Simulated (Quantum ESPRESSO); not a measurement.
# AlCrO4 with and without spin polarisation, part 2 of 2

Does AlCrO4 keep a moment from a parallel start?

Quantum ESPRESSO 7.5; PBE; plane waves with GBRV 1.5 PBE potentials, no spin-orbit coupling.

So far, absolute magnetization (μB): step 2 (run 1 (ferro +)) 1.85.

## Step 6: The lowest state again, with its states saved

File pw.in:

```
&CONTROL
  calculation = 'scf'
  prefix = 'pwscf'
  outdir = './tmp'
  pseudo_dir = './pseudo'
  disk_io = 'low'
/
&SYSTEM
  ibrav = 0
  celldm(1) = 8
  nat = 6
  ntyp = 3
  ecutwfc = 40
  ecutrho = 280
  nbnd = 36
  occupations = 'smearing'
  smearing = 'fd'
  degauss = 0.00367493
  nspin = 2
  starting_magnetization(1) = 0
  starting_magnetization(2) = 0.2143
  starting_magnetization(3) = 0
/
&ELECTRONS
  conv_thr = 1.2d-08
  electron_maxstep = 150
  mixing_beta = 0.3
/
ATOMIC_SPECIES
Al     26.9815 al_pbe_v1.uspp.F.UPF
Cr     51.9961 cr_pbe_v1.5.uspp.F.UPF
O      15.9990 o_pbe_v1.2.uspp.F.UPF
CELL_PARAMETERS alat
   0.7371691693494   -0.7548862966308    0.0000000000000
   0.7371691693494    0.7548862966308    0.0000000000000
   0.0000000000000    0.0000000000000    0.6858357040370
ATOMIC_POSITIONS crystal
Al      0.0000000000    0.0000000000    0.0000000000
Cr      0.5000000000    0.5000000000    0.5000000000
O       0.3024560000    0.6975440000    0.0000000000
O       0.8026320000    0.8026320000    0.5000000000
O       0.6975440000    0.3024560000    0.0000000000
O       0.1973680000    0.1973680000    0.5000000000
K_POINTS automatic
8 8 8 0 0 0
```

The run is started by

```sh
OMP_NUM_THREADS=1 mpirun -n 2 pw.x -nk 2 -in pw.in > pw.out
```

Log:

```text
     [... lines left out ...]
Program PWSCF v.7.5 starts
     [... lines left out ...]
     number of atoms/cell      =            6
     [... lines left out ...]
     number of electrons       =        41.00
     number of Kohn-Sham states=           36
     kinetic-energy cutoff     =      40.0000  Ry
     charge density cutoff     =     280.0000  Ry
     scf convergence threshold =      1.2E-08
     [... lines left out ...]
      8 Sym. Ops., with inversion, found
     [... lines left out ...]
     number of k points=   105  Fermi-Dirac smearing, width (Ry)=  0.0037
     [... lines left out ...]
     iteration # 15     ecut=    40.00 Ry     beta= 0.30
     [... lines left out ...]
     Magnetic moment per site  (integrated on atomic sphere of radius R)
     atom   1 (R=0.186)  charge=  0.4233  magn=  0.0055
     atom   2 (R=0.184)  charge= 10.4829  magn=  1.1547
     atom   3 (R=0.184)  charge=  5.2133  magn= -0.0832
     atom   4 (R=0.184)  charge=  5.2590  magn= -0.1003
     atom   5 (R=0.184)  charge=  5.2133  magn= -0.0832
     atom   6 (R=0.184)  charge=  5.2590  magn= -0.1003
     [... lines left out ...]
     the Fermi energy is     7.9123 ev
!    total energy              =    -311.76008951 Ry
     estimated scf accuracy    <       0.00000001 Ry
     smearing contrib. (-TS)   =      -0.00129674 Ry
     [... lines left out ...]
     total magnetization       =     1.00 Bohr mag/cell
     absolute magnetization    =     1.85 Bohr mag/cell
     convergence has been achieved in  15 iterations
```

Wall time 90 s (2 MPI ranks of Intel Xeon Platinum 8488C (Sapphire Rapids), shared host); peak memory 0.44 GiB; 3 min of CPU time.

This step gave:

* smearing term TS: 0.01764 eV
* magnetization: 1.003 μB
* absolute magnetization: 1.853 μB
* final state: ferromagnetic
* largest moment: 1.155 μB

## Step 7: Löwdin moments

projwfc.x projects the saved states on orthogonalised atomic orbitals of the pseudopotential files.

Log:

```text
[banner, memory and clock lines left out]
Program PROJWFC v.7.5 starts

     [... lines left out ...]
     IMPORTANT: XC functional enforced from input :
     Exchange-correlation= PBE
                           (   1   4   3   4   0   0   0)
     Any further DFT definition will be discarded
     Please, verify this is what you really want

     G-vector sticks info

     Check: negative core charge=   -0.000004

     negative rho (up, down):  0.000E+00 2.640E-03

     Gaussian broadening (read from input): ngauss,degauss=   0    0.010000

     Calling projwave ....

  Problem Sizes
  natomwfc =           30
  nbnd     =           36
  nkstot   =          210
  npwx     =         1694
  nkb      =           79

     Atomic states used for projection
     (read from pseudopotential files):

     state #   1: atom   1 (Al ), wfc  1 (l=0 m= 1)
     state #   2: atom   1 (Al ), wfc  2 (l=1 m= 1)
     state #   3: atom   1 (Al ), wfc  2 (l=1 m= 2)
     state #   4: atom   1 (Al ), wfc  2 (l=1 m= 3)
     state #   5: atom   2 (Cr ), wfc  1 (l=0 m= 1)
     state #   6: atom   2 (Cr ), wfc  2 (l=1 m= 1)
     state #   7: atom   2 (Cr ), wfc  2 (l=1 m= 2)
     state #   8: atom   2 (Cr ), wfc  2 (l=1 m= 3)
     state #   9: atom   2 (Cr ), wfc  3 (l=0 m= 1)
     state #  10: atom   2 (Cr ), wfc  4 (l=2 m= 1)
     state #  11: atom   2 (Cr ), wfc  4 (l=2 m= 2)
     state #  12: atom   2 (Cr ), wfc  4 (l=2 m= 3)
     state #  13: atom   2 (Cr ), wfc  4 (l=2 m= 4)
     state #  14: atom   2 (Cr ), wfc  4 (l=2 m= 5)
     state #  15: atom   3 (O  ), wfc  1 (l=0 m= 1)
     state #  16: atom   3 (O  ), wfc  2 (l=1 m= 1)
     state #  17: atom   3 (O  ), wfc  2 (l=1 m= 2)
     state #  18: atom   3 (O  ), wfc  2 (l=1 m= 3)
     state #  19: atom   4 (O  ), wfc  1 (l=0 m= 1)
     state #  20: atom   4 (O  ), wfc  2 (l=1 m= 1)
     state #  21: atom   4 (O  ), wfc  2 (l=1 m= 2)
     state #  22: atom   4 (O  ), wfc  2 (l=1 m= 3)
     state #  23: atom   5 (O  ), wfc  1 (l=0 m= 1)
     state #  24: atom   5 (O  ), wfc  2 (l=1 m= 1)
     state #  25: atom   5 (O  ), wfc  2 (l=1 m= 2)
     state #  26: atom   5 (O  ), wfc  2 (l=1 m= 3)
     state #  27: atom   6 (O  ), wfc  1 (l=0 m= 1)
     state #  28: atom   6 (O  ), wfc  2 (l=1 m= 1)
     state #  29: atom   6 (O  ), wfc  2 (l=1 m= 2)
     state #  30: atom   6 (O  ), wfc  2 (l=1 m= 3)

 [... projections of the bands left out ...]

Lowdin Charges:

     Atom #   1: total charge =   1.7997, s =  0.5159, p =  1.2838, d =  0.0000,
                 spin up      =   0.9089, s =  0.2616,
                 spin up      =   0.9089, p =  0.6474, pz=  0.2115, px=  0.2146, py=  0.2212,
                 spin up      =   0.9089, d =  0.0000, dz2=  0.0000, dxz=  0.0000, dyz=  0.0000, dx2-y2=  0.0000, dxy=  0.0000,
                 spin down    =   0.8908, s =  0.2544,
                 spin down    =   0.8908, p =  0.6364, pz=  0.2098, px=  0.2103, py=  0.2163,
                 spin down    =   0.8908, d =  0.0000, dz2=  0.0000, dxz=  0.0000, dyz=  0.0000, dx2-y2=  0.0000, dxy=  0.0000,
                 polarization =   0.0182, s =  0.0072, p =  0.0110, d =  0.0000,
     Atom #   2: total charge =  12.4114, s =  2.4002, p =  5.9950, d =  4.0162,
                 spin up      =   6.9206, s =  1.2077,
                 spin up      =   6.9206, p =  2.9975, pz=  0.9991, px=  0.9991, py=  0.9993,
                 spin up      =   6.9206, d =  2.7153, dz2=  0.7902, dxz=  0.4896, dyz=  0.4008, dx2-y2=  0.5832, dxy=  0.4516,
                 spin down    =   5.4908, s =  1.1925,
                 spin down    =   5.4908, p =  2.9974, pz=  0.9990, px=  0.9991, py=  0.9993,
                 spin down    =   5.4908, d =  1.3009, dz2=  0.1855, dxz=  0.2206, dyz=  0.3446, dx2-y2=  0.2919, dxy=  0.2583,
                 polarization =   1.4298, s =  0.0152, p =  0.0001, d =  1.4144,
     Atom #   3: total charge =   6.6238, s =  1.7594, p =  4.8644, d =  0.0000,
                 spin up      =   3.2597, s =  0.8793,
                 spin up      =   3.2597, p =  2.3803, pz=  0.7923, px=  0.7804, py=  0.8077,
                 spin up      =   3.2597, d =  0.0000, dz2=  0.0000, dxz=  0.0000, dyz=  0.0000, dx2-y2=  0.0000, dxy=  0.0000,
                 spin down    =   3.3641, s =  0.8800,
                 spin down    =   3.3641, p =  2.4841, pz=  0.8101, px=  0.8648, py=  0.8092,
                 spin down    =   3.3641, d =  0.0000, dz2=  0.0000, dxz=  0.0000, dyz=  0.0000, dx2-y2=  0.0000, dxy=  0.0000,
                 polarization =  -0.1044, s = -0.0007, p = -0.1037, d =  0.0000,
     Atom #   4: total charge =   6.6753, s =  1.7019, p =  4.9734, d =  0.0000,
                 spin up      =   3.2764, s =  0.8501,
                 spin up      =   3.2764, p =  2.4262, pz=  0.8366, px=  0.7949, py=  0.7947,
                 spin up      =   3.2764, d =  0.0000, dz2=  0.0000, dxz=  0.0000, dyz=  0.0000, dx2-y2=  0.0000, dxy=  0.0000,
                 spin down    =   3.3990, s =  0.8518,
                 spin down    =   3.3990, p =  2.5472, pz=  0.8487, px=  0.8193, py=  0.8791,
                 spin down    =   3.3990, d =  0.0000, dz2=  0.0000, dxz=  0.0000, dyz=  0.0000, dx2-y2=  0.0000, dxy=  0.0000,
                 polarization =  -0.1226, s = -0.0017, p = -0.1209, d =  0.0000,
     Atom #   5: total charge =   6.6238, s =  1.7594, p =  4.8644, d =  0.0000,
                 spin up      =   3.2597, s =  0.8793,
                 spin up      =   3.2597, p =  2.3803, pz=  0.7923, px=  0.7804, py=  0.8077,
                 spin up      =   3.2597, d =  0.0000, dz2=  0.0000, dxz=  0.0000, dyz=  0.0000, dx2-y2=  0.0000, dxy=  0.0000,
                 spin down    =   3.3641, s =  0.8800,
                 spin down    =   3.3641, p =  2.4841, pz=  0.8101, px=  0.8648, py=  0.8092,
                 spin down    =   3.3641, d =  0.0000, dz2=  0.0000, dxz=  0.0000, dyz=  0.0000, dx2-y2=  0.0000, dxy=  0.0000,
                 polarization =  -0.1044, s = -0.0007, p = -0.1037, d =  0.0000,
     Atom #   6: total charge =   6.6753, s =  1.7019, p =  4.9734, d =  0.0000,
                 spin up      =   3.2764, s =  0.8501,
                 spin up      =   3.2764, p =  2.4262, pz=  0.8366, px=  0.7949, py=  0.7947,
                 spin up      =   3.2764, d =  0.0000, dz2=  0.0000, dxz=  0.0000, dyz=  0.0000, dx2-y2=  0.0000, dxy=  0.0000,
                 spin down    =   3.3990, s =  0.8518,
                 spin down    =   3.3990, p =  2.5472, pz=  0.8487, px=  0.8193, py=  0.8791,
                 spin down    =   3.3990, d =  0.0000, dz2=  0.0000, dxz=  0.0000, dyz=  0.0000, dx2-y2=  0.0000, dxy=  0.0000,
                 polarization =  -0.1226, s = -0.0017, p = -0.1209, d =  0.0000,
     Spilling Parameter:   0.0047
```

Run time: 2.6 s. Hardware: 2 MPI ranks; peak memory 0.15 GiB; 5.4 s of CPU time.

| atom | moment in the sphere (μB) | Löwdin moment (μB) | Löwdin charge (e) |
| --- | --- | --- | --- |
| Al1 | 0.005 | 0.018 | 1.800 |
| Cr2 | 1.155 | 1.430 | 12.411 |
| O3 | -0.083 | -0.104 | 6.624 |
| O4 | -0.100 | -0.123 | 6.675 |
| O5 | -0.083 | -0.104 | 6.624 |
| O6 | -0.100 | -0.123 | 6.675 |

## Step 8: Outcome

```yaml
state_found: ferromagnetic (from ferro +)
largest_site_moment: 1.15 μB
state_without_moments: 326 meV a seeded atom higher
```

The largest moment reads 1.15 μB in the sphere and 1.43 μB by Löwdin projection; a site moment hangs on how space is shared out. No opposed start was run, so this says nothing of the order that the crystal takes. No Hubbard term acts here. In such compounds local and semilocal functionals without one often delocalise the d electrons, and can shrink or lose moments and miss the size, sign and order of the couplings. The smearing term is large for its width, so states at the Fermi level are partly filled: at this level the cell is a metal or has a gap of a few widths at most.

[Logs and program files are shortened in this print: banners, set-up blocks, solver, clock and traceback lines can be left out without a mark of their own.]

[Logs are printed without paths, hosts, clocks, repeated set-up lines and the standing remarks that a program may print on its own settings, such as how far it seeks lower states.]

[Hosts, paths, dates, database ids (printed as entryN), source tags and the programs' standing remarks are cut or masked in the printed files.]

[Where a cell is said to come from a database of computed structures, the database is the Materials Project.]
